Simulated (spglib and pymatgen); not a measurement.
# Mo5As4 in I4/m

Space group I4/m (No. 87); a = b = 9.6275 Å, c = 3.2936 Å, α = β = γ = 90.00°

| atom | site | symmetry | x | y | z |
|---|---|---|---|---|---|
| Mo | 8h | m.. | 0.2985 | 0.3794 | 0.0000 |
| Mo | 2a | 4/m.. | 0.0000 | 0.0000 | 0.0000 |
| As | 8h | m.. | 0.0575 | 0.2847 | 0.0000 |

**Question.** List all atoms of the conventional cell.

**Answer.** 18 atoms, in fractional coordinates:

| atom | x | y | z |
|---|---|---|---|
| Mo | 0.1206 | 0.7985 | 0.5000 |
| Mo | 0.2015 | 0.1206 | 0.5000 |
| Mo | 0.2985 | 0.3794 | 0.0000 |
| Mo | 0.3794 | 0.7015 | 0.0000 |
| Mo | 0.6206 | 0.2985 | 0.0000 |
| Mo | 0.7015 | 0.6206 | 0.0000 |
| Mo | 0.7985 | 0.8794 | 0.5000 |
| Mo | 0.8794 | 0.2015 | 0.5000 |
| Mo | 0.0000 | 0.0000 | 0.0000 |
| Mo | 0.5000 | 0.5000 | 0.5000 |
| As | 0.0575 | 0.2847 | 0.0000 |
| As | 0.2153 | 0.5575 | 0.5000 |
| As | 0.2847 | 0.9425 | 0.0000 |
| As | 0.4425 | 0.2153 | 0.5000 |
| As | 0.5575 | 0.7847 | 0.5000 |
| As | 0.7153 | 0.0575 | 0.0000 |
| As | 0.7847 | 0.4425 | 0.5000 |
| As | 0.9425 | 0.7153 | 0.0000 |

Coordinates from mp-1743 of the Materials Project (computed, not measured). By spglib and pymatgen, symprec 0.01 Å.
